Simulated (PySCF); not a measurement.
All values below come from PySCF with PBE-D3(BJ)/def2-TZVP // r2SCAN-D4/def2-TZVP. All species are isolated molecules in the gas phase. One relaxed conformer stands for a flexible species; it need not be the lowest. Excitations are Tamm–Dancoff values on a coarser integration grid. The basis has no diffuse functions, so Rydberg states are missing or too high.

Reference species (SMILES): `[NH2][In]([NH2])[F]` (neutral, multiplicity 1).

The S1 excitation (TDA) is 4.25 eV and the S1–T1 gap (TDA) comes out as 0.48 eV.

Changed species: `[NH2][In]([NH2])[NH2]` (3 of 3 F replaced by NH2; the reference has 2 of 3 F replaced by NH2).

Question: Predict the effect on the S1 excitation (TDA) and S1–T1 gap (TDA).

Answer: the S1 excitation (TDA) falls by 0.10 eV, to 4.15 eV; the S1–T1 gap (TDA) goes up by 0.05 eV, to 0.53 eV.
